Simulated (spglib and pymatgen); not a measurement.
Input:

```
CELL_PARAMETERS angstrom
      6.17443     0.00000     0.00000
      0.00000     8.60144     0.00000
      0.00000     0.00000     6.00427
ATOMIC_POSITIONS crystal
  Sr 0.45192 0.25000 0.98728
  Sr 0.54808 0.75000 0.01272
  Sr 0.04808 0.75000 0.48728
  Sr 0.95192 0.25000 0.51272
  Ce 0.50000 0.50000 0.50000
  Ce 0.00000 0.50000 0.00000
  Ce 0.00000 0.00000 0.00000
  Ce 0.50000 0.00000 0.50000
  O  0.54574 0.25000 0.39224
  O  0.45426 0.75000 0.60776
  O  0.95426 0.75000 0.89224
  O  0.04574 0.25000 0.10776
  O  0.79928 0.55759 0.29985
  O  0.20072 0.44241 0.70015
  O  0.70072 0.44241 0.79985
  O  0.29928 0.55759 0.20015
  O  0.29928 0.94241 0.20015
  O  0.70072 0.05759 0.79985
  O  0.20072 0.05759 0.70015
  O  0.79928 0.94241 0.29985
```

Problem. Find the space group, the conventional cell and the occupied Wyckoff positions.

Solution. Orthorhombic, point group mmm, Pearson symbol oP20; the primitive cell holds 20 atoms. Sites, in one of the equivalent choices of origin:

Space group Pnma (No. 62); a = 6.174 Å, b = 8.601 Å, c = 6.004 Å, α = β = γ = 90.00°

| atom | site | symmetry | x | y | z |
|---|---|---|---|---|---|
| Sr | 4c | .m. | 0.0481 | 0.7500 | 0.4873 |
| Ce | 4a | -1 | 0.0000 | 0.0000 | 0.0000 |
| O | 4c | .m. | 0.0457 | 0.2500 | 0.1078 |
| O | 8d | 1 | 0.2007 | 0.0576 | 0.7002 |

The structure is the DFT-relaxed one (GGA, GGA+U or r2SCAN) of Materials Project entry mp-22428. (spglib and pymatgen; tolerance 0.01 Å.)
